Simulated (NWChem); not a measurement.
Isomers of CH$_{6}$FNOSi, each optimised at B3LYP/6-31G* with NWChem, gas phase unless a solvent is named. Flexible species stand in one conformer each, which need not be the lowest. Pople sets run with spherical d functions. Relative energies count from the lowest isomer at each level and are electronic, without zero-point energy, on those geometries.

A: NC[Si@@H](O)F
B: N[Si@@H](O)CF
C: CO[SiH](N)F
D: O[Si@@H](NC)F

Task: Which isomer is lowest, and do the levels agree? Levels: B3LYP/6-31G*; PBE/def2-TZVP; B3LYP/def2-TZVP; r2SCAN/def2-TZVP; M06-2X/def2-TZVP; Hartree-Fock/def2-TZVP; TPSSh/def2-TZVP.

Result: All put D lowest.
```
quantity                                               A     B    C    D
--------------------------------------------------  ----  ----  ---  ---
relative energy, B3LYP/6-31G* (kcal/mol)            20.1  46.6  1.2  0.0
relative energy, PBE/def2-TZVP (kcal/mol)           17.9  42.3  3.8  0.0
relative energy, B3LYP/def2-TZVP (kcal/mol)         20.4  44.8  2.8  0.0
relative energy, r2SCAN/def2-TZVP (kcal/mol)        20.1  45.0  3.3  0.0
relative energy, M06-2X/def2-TZVP (kcal/mol)        22.0  46.8  3.2  0.0
relative energy, Hartree-Fock/def2-TZVP (kcal/mol)  23.2  48.2  1.8  0.0
relative energy, TPSSh/def2-TZVP (kcal/mol)         20.8  44.0  2.3  0.0
```
